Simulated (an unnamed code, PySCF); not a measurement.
H4Si2, SMILES [SiH2]=[SiH2]. Atoms are numbered in the order given.

```xyz
6

Si    -1.0794     0.0111     0.0010
Si     1.0794    -0.0111     0.0010
H     -1.8051    -0.3715     1.2309
H     -1.8051    -0.3715    -1.2288
H      1.8051     0.3715    -1.2288
H      1.8051     0.3715     1.2309
```

Coordinates come from a B3LYP-D3(BJ)/def2-TZVP optimisation.

Two levels are set side by side: PBE-D3(BJ)/def2-TZVP (unnamed code) and B3LYP-D3(BJ)/def2-TZVP (unnamed code). Each level has its own optimised geometry; the coordinates shown are those of the second. Frequencies come from the Hessian of PySCF at each geometry. Differences are taken from unrounded values.

| quantity | B3LYP-D3(BJ) |
|---|---|
| mean bond length (Å) | 1.614 |
| bond Si1–Si2 (Å) | 2.159 |
| bond Si1–H3 (Å) | 1.478 |
| bond Si1–H4 (Å) | 1.478 |
| bond Si2–H5 (Å) | 1.478 |
| bond Si2–H6 (Å) | 1.478 |
| highest harmonic wavenumber (cm⁻¹) | 2262 |
| mean harmonic wavenumber (cm⁻¹) | 1138 |
| zero-point energy (kcal/mol) | 19.52 |

### Question
What does PBE-D3(BJ) give, and how far is it from B3LYP-D3(BJ)? (An estimate is asked for; the answer gives what the named calculation found.)

### Answer

```csv
quantity,PBE-D3(BJ),PBE-D3(BJ) minus B3LYP-D3(BJ)
mean bond length (Å),1.630,0.015
bond Si1–Si2 (Å),2.174,0.015
bond Si1–H3 (Å),1.494,0.015
bond Si1–H4 (Å),1.494,0.015
bond Si2–H5 (Å),1.494,0.015
bond Si2–H6 (Å),1.494,0.015
highest harmonic wavenumber (cm⁻¹),2195,-67
mean harmonic wavenumber (cm⁻¹),1098,-40
zero-point energy (kcal/mol),18.84,-0.68
```

GGA bonds tend to be longer and softer than those of functionals with exact exchange. Differences between two approximate levels are no errors against the true value.
